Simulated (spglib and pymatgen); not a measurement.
An unreduced description of a crystal follows.

```
CELL_PARAMETERS angstrom
      3.32098     9.03777     4.96708
     -3.32098    -4.51888     0.00000
      6.64197     0.00000     0.00000
ATOMIC_POSITIONS crystal
  B  0.04887 0.06600 0.97371
  B  0.04887 0.31688 0.59915
  B  0.54887 0.56600 0.22371
  B  0.54887 0.81688 0.84915
  Os 0.32415 0.24200 0.92407
  Os 0.27359 0.64088 0.89879
  Os 0.82415 0.74200 0.17407
  Os 0.77359 0.14088 0.64879
  Sm 0.54887 0.19144 0.53643
  Sm 0.04887 0.69144 0.28643
```

Question: What is the symmetry of this crystal? Give space group, standard cell and sites.

Answer: Orthorhombic, point group mmm, Pearson symbol oF40; the primitive cell holds 10 atoms. Sites, in one of the equivalent choices of origin:

Space group Fddd, origin choice 1 (No. 70); a = 6.642 Å, b = 9.038 Å, c = 9.934 Å, α = 90.00°, β = 90.00°, γ = 90.00°

```csv
atom,site,symmetry,x,y,z
Sm,8a,222,0.0000,0.0000,0.0000
B,16f,.2.,0.0000,0.3127,0.0000
Os,16g,..2,0.0000,0.0000,0.3624
```

Coordinates from mp-978678 of the Materials Project (computed, not measured). Analysis: spglib and pymatgen, 0.01 Å.
